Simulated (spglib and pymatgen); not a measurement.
## LaZnSn: a form to analyse

This cell was written in a non-standard basis with a shifted origin.

```
LaZnSn
1.0
  -11.48839    12.82932     4.90339
   -0.61971    -1.38889     4.32719
   14.20137    -9.23976    -5.79358
La Sn Zn
4 4 4
Direct
  0.76913   0.42473   0.09782
  0.76913   0.67473   0.34782
  0.76913   0.92473   0.59782
  0.76913   0.17473   0.84782
  0.43580   0.62485   0.63128
  0.43580   0.89127   0.89770
  0.10247   0.72460   0.06436
  0.10247   0.45818   0.79794
  0.10247   0.99732   0.33708
  0.10247   0.18546   0.52522
  0.43580   0.35213   0.35856
  0.43580   0.16399   0.17042
```

Reduce this cell to its standard setting and name the space group.

Hexagonal, point group 6/mmm, Pearson symbol hP12; the primitive cell holds 12 atoms. Sites, in one of the equivalent choices of origin:

Space group P6₃/mmc (No. 194); a = 4.5867 Å, b = 4.5867 Å, c = 17.3084 Å, α = 90.00°, β = 90.00°, γ = 120.00°

| atom | site | symmetry | x | y | z |
|---|---|---|---|---|---|
| La | 2b | -6m2 | 0.0000 | 0.0000 | 0.2500 |
| La | 2a | -3m. | 0.0000 | 0.0000 | 0.0000 |
| Zn | 4f | 3m. | 0.3333 | 0.6667 | 0.1559 |
| Sn | 4f | 3m. | 0.6667 | 0.3333 | 0.1168 |

Coordinates from mp-20190 of the Materials Project (computed, not measured). By spglib and pymatgen, symprec 0.01 Å.
